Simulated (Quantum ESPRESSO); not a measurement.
```
InK2LiCl6
1.0
    0.00000     5.16639     5.01293
    5.16639     0.00000     5.01293
    5.16639     5.16639     0.00000
K Li In Cl
2 1 1 6
Direct
  0.75000   0.75000   0.75000
  0.25000   0.25000   0.25000
  0.50000   0.50000   0.50000
  0.00000   0.00000   0.00000
  0.75386   0.24614   0.24614
  0.24614   0.75386   0.75386
  0.24614   0.75386   0.24614
  0.75386   0.24614   0.75386
  0.25219   0.25219   0.74781
  0.74781   0.74781   0.25219
```
The cell was made here from a computed Materials Project entry: strained by -2 % along the cube axis and by +1 % across it, atoms relaxed (PBE without dispersion, pw.x of a modified build of Quantum ESPRESSO, symmetry kept). The parent is K2LiInCl6 in Fm-3m; whether this form has been observed was not checked. Stability against distortions was not tested.

A lattice sum over point charges, one formal value an element (K +1, Li +1, In +3, Cl -1), with no Sternheimer factor, costs far less than a self-consistent run. Taken along the main axis of each site's self-consistent tensor, it gives:

```json
[
 {"site": "In (atom 4)", "V along that axis, point charges (a.u.)": "-0.001"},
 {"site": "Cl1 (atoms 5, 6, 7, 8)", "V along that axis, point charges (a.u.)": "0.047"},
 {"site": "Cl2 (atoms 9, 10)", "V along that axis, point charges (a.u.)": "0.052"}
]
```

Problem. How do the values of a PBE PAW density (pw.x of Quantum ESPRESSO, JTH datasets) with the all-electron reconstruction of Petrilli and co-workers compare?

Solution. 
| site | Vzz, PAW (a.u.) | PAW over point charges |
|---|---|---|
| In | -0.036 | – |
| Cl1 | 1.290 | 28 |
| Cl2 | 1.322 | 26 |
  Cores are frozen. Against all-electron runs on small test molecules, this scheme's |Vzz| missed by −17 % on In, −3 to −9 % on Cl. Spin–orbit coupling is left out, a limit on In.
